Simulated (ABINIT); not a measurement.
A self-consistent single point of Mg3Sb2 (P-3m1, 5 atoms in the cell) with ABINIT.

Method of the run: PBE, norm-conserving pseudopotentials (PseudoDojo nc-sr-05 PBE standard) (plane waves; ABINIT).

The change in words: lattice scaled by 0.98. Reference geometry:
```
CELL_PARAMETERS angstrom
      2.28000    -3.94908     0.00000
      2.28000     3.94908     0.00000
      0.00000     0.00000     7.23000
ATOMIC_POSITIONS crystal
  Mg 0.00000 0.00000 0.00000
  Mg 0.33333 0.66667 0.63400
  Mg 0.66667 0.33333 0.36600
  Sb 0.33333 0.66667 0.22800
  Sb 0.66667 0.33333 0.77200
```

Reference input (self-consistent single point, DFT, PBE, plane waves, norm-conserving pseudopotentials (PseudoDojo nc-sr-05 PBE standard)): pseudos = [Mg.upf, Sb.upf]; ecut = 1143 eV; ixc = 11; occopt = 3; tsmear = 0.02 eV; ngkpt = 5 5 3; nshiftk = 1; shiftk = 0 0 0; potentials = PseudoDojo nc-sr-05 PBE standard; nband = 39; kptopt = 1; nstep = 60. This run's input differs from it in these lines:

```diff
@@ -3,3 +3,3 @@
 pseudos "Mg.upf, Sb.upf"
-acell 4.5599999993 4.5599999993 7.2300000000 Angstrom
+acell 4.4687998127 4.4687998127 7.0854000000 Angstrom
 rprim
@@ -14,6 +14,6 @@
          0.0000000000    0.0000000000    0.0000000000
-         2.2799999996    1.3163586135    4.5838200000
-         2.2799999996   -1.3163586135    2.6461800000
-         2.2799999996    1.3163586135    1.6484400000
-         2.2799999996   -1.3163586135    5.5815600000
+         2.2343999063    1.2900313874    4.4921436000
+         2.2343999063   -1.2900313874    2.5932564000
+         2.2343999063    1.2900313874    1.6154712000
+         2.2343999063   -1.2900313874    5.4699288000
       Angstrom
```

The program printed (abridged):

```
--- !BeginCycle
solver: {iscf: 7, nstep: 60, nline: 4, wfoptalg: 0, }
tolerances: {tolvrs: 1.00E-10, }
...

     iter   Etot(hartree)      deltaE(h)  residm     vres2
 ETOT  1  -359.51075302293    -3.595E+02 5.879E-01 1.726E+02
 ETOT  2  -360.11473330503    -6.040E-01 1.032E-02 9.789E+00
 ETOT  3  -360.11611231725    -1.379E-03 3.552E-03 4.837E-01
 ETOT  4  -360.11622587740    -1.136E-04 1.036E-03 4.816E-02
 ETOT  5  -360.11623069624    -4.819E-06 4.570E-04 5.032E-03
   [... 3 lines left out ...]
 ETOT  9  -360.11623117058    -6.810E-11 1.670E-04 4.671E-07
 ETOT 10  -360.11623117062    -4.138E-11 1.322E-04 3.642E-08
 ETOT 11  -360.11623117062     3.979E-12 8.714E-05 2.073E-10
 ETOT 12  -360.11623117061     6.480E-12 6.732E-05 2.970E-12
 At SCF step   12       vres2   =  2.97E-12 < tolvrs=  1.00E-10 =>converged.

 Cartesian components of stress tensor (hartree/bohr^3)
  sigma(1 1)= -1.58923943E-04  sigma(3 2)=  0.00000000E+00
  sigma(2 2)= -1.58923943E-04  sigma(3 1)=  0.00000000E+00
  sigma(3 3)= -1.35789404E-04  sigma(2 1)=  0.00000000E+00

 ----iterations are completed or convergence reached----

 reduced coordinates (array xred) for    5 atoms
      -0.000000000011     -0.000000000011     -0.000000000000
       0.333333333322      0.666666666655      0.634000000000
       0.666666666655      0.333333333322      0.366000000000
       0.333333333322      0.666666666655      0.228000000000
       0.666666666655      0.333333333322      0.772000000000
 cartesian forces (eV/Angstrom) at end:
    1      0.00000000000000     0.00000000000000    -0.00000000000000
   [... lines left out ...]
 Fermi (or HOMO) energy (hartree) =   0.14129   Average Vxc (hartree)=  -0.34780
   [... lines left out ...]
total_energy        : -3.60116231170610E+02
total_energy_eV     : -9.79926100059996E+03
band_energy         : -6.06797374248317E+01
...

-Cartesian components of stress tensor (GPa)         [Pressure=  4.4488E+00 GPa]
- sigma(1 1)= -4.67570303E+00  sigma(3 2)=  0.00000000E+00
- sigma(2 2)= -4.67570305E+00  sigma(3 1)=  0.00000000E+00
- sigma(3 3)= -3.99506152E+00  sigma(2 1)=  0.00000000E+00

 Calculation completed.
```

The run converged in 12 iterations. Against the reference run the free energy rises by 26.1 meV/atom, the pressure goes from 1.12 to 4.45 GPa, the largest force goes from 0.129 to 0.292 eV/Å and the gap on the mesh goes from 0.126 to 0.208 eV.

The starting cell has typed, rounded lattice constants, without a prior relaxation at this level. For this run, on top of that: lattice scaled by 0.98. Spin-orbit coupling is off. With a pressure of about 4 GPa the cell is away from its equilibrium volume at this level.

Cost on one core of a shared machine: roughly 7 min.
